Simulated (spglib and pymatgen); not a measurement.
Space group Pnma (No. 62); a = 11.7307 Å, b = 3.9204 Å, c = 9.0446 Å, α = 90.00°, β = 90.00°, γ = 90.00°

```tsv
atom	site	symmetry	x	y	z
Ca	4c	.m.	0.0902	0.2500	0.6084
Ca	4c	.m.	0.1703	0.2500	0.0507
B	4c	.m.	0.1655	0.7500	0.3182
N	4c	.m.	0.2129	0.7500	0.1835
N	4c	.m.	0.1224	0.7500	0.4572
Cl	4c	.m.	0.4388	0.2500	0.3474
```

**Question.** Expand the sites to the full conventional cell.

**Answer.** 24 atoms, in fractional coordinates:

```
atom       x       y       z
----  ------  ------  ------
Ca    0.0902  0.2500  0.6084
Ca    0.4098  0.7500  0.1084
Ca    0.5902  0.2500  0.8916
Ca    0.9098  0.7500  0.3916
Ca    0.1703  0.2500  0.0507
Ca    0.3297  0.7500  0.5507
Ca    0.6703  0.2500  0.4493
Ca    0.8297  0.7500  0.9493
B     0.1655  0.7500  0.3182
B     0.3345  0.2500  0.8182
B     0.6655  0.7500  0.1818
B     0.8345  0.2500  0.6818
N     0.2129  0.7500  0.1835
N     0.2871  0.2500  0.6835
N     0.7129  0.7500  0.3165
N     0.7871  0.2500  0.8165
N     0.1224  0.7500  0.4572
N     0.3776  0.2500  0.9572
N     0.6224  0.7500  0.0428
N     0.8776  0.2500  0.5428
Cl    0.0612  0.7500  0.8474
Cl    0.4388  0.2500  0.3474
Cl    0.5612  0.7500  0.6526
Cl    0.9388  0.2500  0.1526
```

Coordinates from mp-23632 of the Materials Project (computed, not measured). By spglib and pymatgen, symprec 0.01 Å.
